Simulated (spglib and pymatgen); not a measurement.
In$_{7}$GeIrO$_{8}$: a form to analyse

In$_{7}$GeIrO$_{8}$: cubic, a = 10.3061 Å, b = 10.3061 Å, c = 10.3061 Å, α = 90.00°, β = 90.00°, γ = 90.00°.

Q: Give the spacings of the planes (2 1 -1) and (2 -1 2) and the angle between them.

A: d(2 1 -1) = 4.207 Å, d(2 -1 2) = 3.435 Å, angle between normals 82.2°; both lie in the zone [1 -6 -4].

Q: Compute d for (-1 3 0) and (321) and their interplanar angle.

A: d(-1 3 0) = 3.259 Å, d(321) = 2.754 Å, angle between normals 75.3°; both lie in the zone [3 1 -11].

Q: Give the spacings of the planes (-2 1 2) and (3 -2 2) and the angle between them.

A: d(-2 1 2) = 3.435 Å, d(3 -2 2) = 2.500 Å, angle between normals 108.9°; both lie in the zone [6 10 1].

The structure is the DFT-relaxed one (GGA, GGA+U or r2SCAN) of Materials Project entry mp-558992. By spglib and pymatgen, symprec 0.01 Å.
